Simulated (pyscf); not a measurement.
**Four-centre exchange: HO–Sn(OH)(OH)–OH (SMILES [OH][Sn]([OH])([OH])[OH]) + SiH₄ (SMILES [SiH4]) → HO–SnH(OH)–OH (SMILES [OH][SnH]([OH])[OH]) + HO–SiH₃ (SMILES O[SiH3])**

Gas phase, singlet surface, charge 0. Bonds broken: Sn1–O2, Si10–H11. Bonds formed: Sn1–H11, O2–Si10. Structures and frequencies: ωB97X-D3(BJ)/def2-SVP in PySCF.

Transition state (Å):

```xyz
14

Sn    -1.2258     0.0031    -0.5221
O     -0.7154     1.8053     0.3171
O     -0.1451    -0.6968    -2.0076
O     -2.7611     0.7097    -1.5373
O     -2.0128    -1.2195     0.7948
H     -1.1089     2.6703     0.1320
H      0.6905    -1.0764    -1.7078
H     -2.6780     0.4849    -2.4733
H     -2.9569    -1.3297     0.6162
Si     1.0578     1.4025     1.0523
H      0.4031    -0.0358     0.6395
H      2.0191     0.5905     1.8877
H      0.8063     2.5440     1.9894
H      1.8355     1.8050    -0.1526
```

One imaginary mode, 298i cm⁻¹; descent along it reached the two sides named, in the forms told below.

```csv
bond,change,reactant side (Å),saddle,product side
Sn1–O2,breaks,1.969,2.053,2.405
Si10–H11,breaks,1.494,1.633,3.7
Sn1–H11,forms,2.9,2.001,1.700
O2–Si10,forms,2.9,1.961,1.682
```

Electronic energies relative to the separated reactants (kcal/mol):

```
level                   barrier  reaction energy  reverse barrier
----------------------  -------  ---------------  ---------------
ωB97X-D3(BJ)/def2-TZVP      7.3            -13.4             20.8
PBE/def2-TZVP               9.5            -12.4             21.9
r²SCAN/def2-TZVP            7.5            -13.5             21.0
B3LYP-D3(BJ)/def2-TZVP     10.0            -14.1             24.1
PBE0-D3(BJ)/def2-TZVP       7.6            -13.9             21.5
M06-2X/def2-TZVP            9.2            -13.2             22.4
ωB97M-D3(BJ)/def2-TZVP     10.1            -14.9             25.0
HF/def2-TZVP               23.2            -16.2             39.4
```

With ωB97M-D3(BJ)/def2-TZVP energies and thermal terms (ideal gas, 1 atm, RRHO with modes under 100 cm⁻¹ raised to 100, one conformer, R ln 2 for chiral ones without a mode under 150 cm⁻¹), in kcal/mol:

```tsv
T (K)	ΔH‡	ΔG‡	ΔH	ΔG
298	11.3	22.7	-14.9	-16.2
600	11.3	34.3	-15.0	-17.5
900	11.7	45.7	-15.0	-18.7
1200	12.3	56.9	-15.0	-19.9
```

On the product side the descent ends in an adduct with a O–Sn contact (not fully relaxed), 10.2 kcal/mol under the separated species and 30.9 kcal/mol under the saddle at ωB97X-D3(BJ)/def2-TZVP. What is counted as broken (O–Sn) persists as a longer contact in the product adduct; parting that adduct is a step of its own. One saddle was located; it need not be the lowest between these sides. Elements past Kr carry the def2 core potentials, without spin-orbit coupling.
